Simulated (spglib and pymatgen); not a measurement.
Space group Imm2 (No. 44); a = 4.0779 Å, b = 4.2811 Å, c = 14.9420 Å, α = β = γ = 90.00°

| atom | site | symmetry | x | y | z |
|---|---|---|---|---|---|
| Ce | 2a | mm2 | 0.0000 | 0.0000 | 0.8771 |
| Ce | 2b | mm2 | 0.0000 | 0.5000 | 0.1213 |
| Ge | 2a | mm2 | 0.0000 | 0.0000 | 0.2962 |
| Ge | 2a | mm2 | 0.0000 | 0.0000 | 0.4608 |
| Ge | 2b | mm2 | 0.5000 | 0.0000 | 0.2036 |
| Rh | 2b | mm2 | 0.5000 | 0.0000 | 0.0410 |

All Ce atoms are moved by 0.15 Å along [001], the rest is kept.

Task: Which space group has the crystal after this change?

Result: Orthorhombic, point group mm2 (order 4, from 4), Pearson symbol oI12. (No energy is implied.) Sites in one of the equivalent settings:

Space group Imm2 (No. 44); a = 4.078 Å, b = 4.281 Å, c = 14.942 Å, α = 90.00°, β = 90.00°, γ = 90.00°

```json
[
 {"atom": "Ce", "site": "2a", "symmetry": "mm2", "x": "0.0000", "y": "0.0000", "z": "0.8871"},
 {"atom": "Ce", "site": "2b", "symmetry": "mm2", "x": "0.0000", "y": "0.5000", "z": "0.1314"},
 {"atom": "Ge", "site": "2a", "symmetry": "mm2", "x": "0.0000", "y": "0.0000", "z": "0.2962"},
 {"atom": "Ge", "site": "2a", "symmetry": "mm2", "x": "0.0000", "y": "0.0000", "z": "0.4608"},
 {"atom": "Ge", "site": "2b", "symmetry": "mm2", "x": "0.5000", "y": "0.0000", "z": "0.2036"},
 {"atom": "Rh", "site": "2b", "symmetry": "mm2", "x": "0.5000", "y": "0.0000", "z": "0.0410"}
]
```

Structure: Materials Project mp-1226876, relaxed with DFT. By spglib and pymatgen, symprec 0.01 Å.
